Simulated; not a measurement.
Run on RuO₂ (Cmm2, 6 atoms in the cell): relaxation of the atoms.

Computed with PBEsol, default PAW files made with PBE (plane waves).

The change in words: one atom moved by 0.15 angstrom; relax: default → atoms; relax.f_tol: default → 0.1 eV/Å. Reference geometry:
```xyz
6
Lattice="4.5035 0.0000 0.0000 0.0000 4.5035 0.0000 0.0000 0.0000 3.1193" Properties=species:S:1:pos:R:3 pbc="T T T"
Ru     0.0000     0.0000     0.0000
Ru     2.2517     2.2517     1.5597
O      1.3781     1.3781     0.0000
O      3.6298     0.8737     1.5597
O      0.8737     3.6298     1.5597
O      3.1254     3.1254     0.0000
```

Reference input (self-consistent single point, DFT, PBEsol, plane waves, default PAW files made with PBE): basis.ecutwfc = 420 eV; kpoints.mp_grid.grid = 7 7 11; hamiltonian.xc = pbesol; hamiltonian.pseudopotentials = {kind: paw} (the program's default PAW files); scf.occupations.method = gaussian; scf.occupations.width = 0.1 eV. This run's input differs from it in these lines:

```diff
@@ -6,3 +6,3 @@
   atoms:
-    - { symbol: Ru, position: [0.000000, 0.000000, 0.000000] }
+    - { symbol: Ru, position: [0.000000, 0.000000, 0.048087] }
     - { symbol: Ru, position: [0.500000, 0.500000, 0.500000] }
@@ -25,2 +25,4 @@
     width: 0.1
+relax:
+  f_tol: 0.1
 output:
```

The program printed (abridged):

```
   [... SCF lines of the steps left out ...]
relax step   1: F+E_penalty+E_count = -13872.51554064 eV  Δ(F+E_penalty+E_count) = +0.000e0 eV  max|allowed force component| = 3.447e0 eV/Å  Δτ_max = 0.0000 Å  (6 SCF iters, dr2 threshold 1.00e-4 eV, accepted)
relax step   2: F+E_penalty+E_count = -13872.66807558 eV  Δ(F+E_penalty+E_count) = -1.525e-1 eV  max|allowed force component| = 2.220e0 eV/Å  Δτ_max = 0.0497 Å  (5 SCF iters, dr2 threshold 1.00e-4 eV, accepted)
relax step   3: F+E_penalty+E_count = -13872.77495019 eV  Δ(F+E_penalty+E_count) = -1.069e-1 eV  max|allowed force component| = 5.192e-2 eV/Å  Δτ_max = 0.0733 Å  (5 SCF iters, dr2 threshold 1.00e-4 eV, accepted)
relax step   4: F+E_penalty+E_count = -13872.77495076 eV  Δ(F+E_penalty+E_count) = -5.765e-7 eV  max|allowed force component| = 5.219e-2 eV/Å  Δτ_max = 0.0000 Å  (3 SCF iters, accepted)
the relaxation is at rest under the 4 symmetry operations that the run kept from its start: a minimum is not shown …
Stability not checked: this state was not tested for a lower state beside it, because too few of the mixer's solves of this state at the end of the SCF gave a …
Free energy (F): -13872.774951 eV
Internal energy: -13872.757498 eV  (E = F + TS)
E sigma→0 (E₀):  -13872.766224 eV
Entropy (-TS):   -0.017453 eV (-2.909 meV/atom)
Fermi energy:    12.734651 eV
--- Forces (eV/Å), atoms counted from 1 ---
  atom   1  Ru     0.00000000     0.00000000    -0.02130039
   [... lines left out ...]
    - { symbol: Ru, position: [0.5, 0.5, 0.5072291717226335] }
    - { symbol: O, position: [0.3070198358910747, 0.3070198358910747, 0.007679248010521695] }
    - { symbol: O, position: [0.8069851492312973, 0.19301485076870273, 0.5084117581496276] }
    - { symbol: O, position: [0.19301485076870273, 0.8069851492312973, 0.5084117581496276] }
    - { symbol: O, position: [0.6929801641089253, 0.6929801641089253, 0.007679248010521695] }
```

The run converged. 

Summary of the result:
- Free energy E − TS (on the zero of these files) = -13872.7750 eV
- Fermi level (on the code's own zero) = 12.73 eV
- Pressure = -6.94 GPa
- Largest force (vector length) = 0.074 eV/Å
- Relaxation steps = 4

The starting cell has typed, rounded lattice constants, without a prior relaxation at this level. Its lattice was rescaled by up to half a per cent. For this run, on top of that: one atom moved by 0.15 angstrom. Spin polarisation is off. The relaxation keeps the symmetry of its start, so its end need not be a minimum. The program's pressure includes its estimate of the finite-basis (Pulay) stress. Without the estimate this run gives -7.78 GPa.

Keys are those of the program.
